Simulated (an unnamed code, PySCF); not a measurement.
Reaction 4 R1 + 10 R2 + R3 → 4 P1, each structure at its B3LYP-D3(BJ)/def2-TZVP stationary point, reached from a drawn start (curvature not checked).
R1, NbO2 (SMILES [O]=[Nb]=[O]) (charge 0, multiplicity 2):
```csv
atom,x (Å),y (Å),z (Å)
Nb,0.0046,0.0060,-0.6939
O,1.3583,-0.0064,0.3560
O,-1.3629,0.0004,0.3380
```
P1: H5NbO5 (SMILES [OH][Nb]([OH])([OH])([OH])[OH]), charge 0, multiplicity 1.
R2, H2O (SMILES O) (charge 0, multiplicity 1, Z-matrix in Å and degrees):
```
O
H 1 0.9627
H 1 0.9627 2 105.24
```
R3: O2 (SMILES O=O), charge 0, multiplicity 3.

P less R. No zero-point or thermal terms; singlets are restricted closed shells; open shells are unrestricted; no spin–orbit coupling. The spin states of the d-block species are the ones drawn and need not be the lowest.

The values were computed with the unnamed code; PySCF for the D3/D4 terms. Each number belongs to the level named beside it. Elements past Kr take the def2 small-core potentials, without spin–orbit coupling.

Question: One of these levels gives -645.74 kcal/mol for the reaction energy. Name it.
(A) SVWN5/def2-TZVPP
(B) r2SCAN-D3(BJ)/def2-TZVPP
(C) PBE/def2-TZVPP

Answer: B, r2SCAN-D3(BJ)/def2-TZVPP. The others give -712.25 (SVWN5/def2-TZVPP), -589.87 (PBE/def2-TZVPP)
